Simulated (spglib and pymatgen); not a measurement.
Simulated powder pattern, Cu Kα, λ = 1.54184 Å (kinematic, ideal powder, no thermal factors, no anomalous dispersion; the 14 strongest lines at most, above 1 %, up to 2θ = 90°):

```json
[
 {"2θ (°)": "14.62", "I/Imax (%)": "77"},
 {"2θ (°)": "30.68", "I/Imax (%)": "37"},
 {"2θ (°)": "31.58", "I/Imax (%)": "19"},
 {"2θ (°)": "34.14", "I/Imax (%)": "65"},
 {"2θ (°)": "38.08", "I/Imax (%)": "13"},
 {"2θ (°)": "43.07", "I/Imax (%)": "100"},
 {"2θ (°)": "54.54", "I/Imax (%)": "36"},
 {"2θ (°)": "55.35", "I/Imax (%)": "13"},
 {"2θ (°)": "56.79", "I/Imax (%)": "12"},
 {"2θ (°)": "61.20", "I/Imax (%)": "8.3"},
 {"2θ (°)": "65.94", "I/Imax (%)": "8.9"},
 {"2θ (°)": "71.91", "I/Imax (%)": "20"},
 {"2θ (°)": "73.23", "I/Imax (%)": "8.2"},
 {"2θ (°)": "86.46", "I/Imax (%)": "19"}
]
```

### Question
To which candidate does the pattern belong?
A) Nb3NiS6, P6₃22 (No. 182), a = b = 5.8195 Å, c = 11.9753 Å, α = β = 90.00°, γ = 120.00°
B) Nb4FeS8, P6₃/mmc (No. 194), a = b = 6.7299 Å, c = 12.1152 Å, α = β = 90.00°, γ = 120.00°
C) Na6FeS4, P6₃mc (No. 186), a = b = 8.9466 Å, c = 6.9474 Å, α = β = 90.00°, γ = 120.00°
D) Rb4Fe2S5, P-1 (No. 2), a = 7.5081 Å, b = 8.4627 Å, c = 10.3740 Å, α = 77.81°, β = 84.29°, γ = 80.41°

### Answer
B, Nb4FeS8, P6₃/mmc (No. 194), a = b = 6.7299 Å, c = 12.1152 Å, α = β = 90.00°, γ = 120.00°

Other candidates: Na6FeS4, DFT-relaxed, Materials Project mp-9266; Nb3NiS6, DFT-relaxed, Materials Project mp-1173526; Rb4Fe2S5, DFT-relaxed, Materials Project mp-1191800.

Coordinates from mp-1193686 of the Materials Project (computed, not measured). (spglib and pymatgen; tolerance 0.01 Å.)
